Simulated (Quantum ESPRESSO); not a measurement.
## BP (changed cell): field gradients at the nuclei

```
BP
1.0
    3.18832     0.00000     0.00000
   -1.59416     2.76117     0.00000
    0.00000     0.00000     5.29007
B P
2 2
Cartesian
  1.59416   0.92039   2.60720
  0.00000   1.84078  -0.03783
  1.59416   0.92039   4.62664
  0.00000   1.84078   1.98161
```
The cell was made here from a computed Materials Project entry: B1 and its equivalents moved by 0.04 Å along (0.00, 0.00, -1.00), space group kept. The parent is BP in P6₃mc; whether this form has been observed was not checked. Stability against distortions was not tested.

Convention: |Vzz| is the largest principal value, η_Q = (Vxx − Vyy)/Vzz, |C_Q| = |eQVzz/h|. Cores are frozen. Against all-electron runs on small test molecules, this scheme's |Vzz| missed by +19 % on B. P had no test against all-electron runs.

Quadrupole moments taken as inputs (sizes, barn, from the tables of PySCF and pymatgen): ¹¹B 0.0406.

Problem. What do the calculations give at each independent site (field gradients by the PAW reconstruction of the field gradient on a scalar-relativistic PBE ground state (a modified build of Quantum ESPRESSO, JTH datasets), 20 Ha, k-mesh 8×8×4 through Γ)?

Solution. 
```csv
site,site symmetry,Vzz (a.u.),η_Q,∣C_Q∣ (MHz)
"B (atoms 1, 2)",3m,0.031,0.00,0.29 (¹¹B)
"P (atoms 3, 4)",3m,0.116,0.00,–
```
